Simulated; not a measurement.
H4Si2, SMILES [SiH2]=[SiH2].

Geometry optimised at B3LYP-D3(BJ)/def2-TZVP.

Two levels are set side by side: PBE/def2-TZVPD and CAM-B3LYP/def2-TZVPD. Energy differences of separate SCF runs at the same geometry; the states with an electron removed or added have multiplicity 2 and 2. Differences are taken from unrounded values.

```
quantity                            PBE
---------------------------------  ----
vertical ionisation energy (eV)    8.17
vertical electron affinity (eV)    0.43
vertical singlet–triplet gap (eV)  1.65
```

Q: These are the PBE values. What does CAM-B3LYP give? (An estimate is asked for; the answer gives what the named calculation found.)

A: 
```json
[
 {"quantity": "vertical ionisation energy (eV)", "CAM-B3LYP": "8.05", "PBE minus CAM-B3LYP": "0.12"},
 {"quantity": "vertical electron affinity (eV)", "CAM-B3LYP": "0.46", "PBE minus CAM-B3LYP": "-0.02"},
 {"quantity": "vertical singlet–triplet gap (eV)", "CAM-B3LYP": "1.55", "PBE minus CAM-B3LYP": "0.10"}
]
```
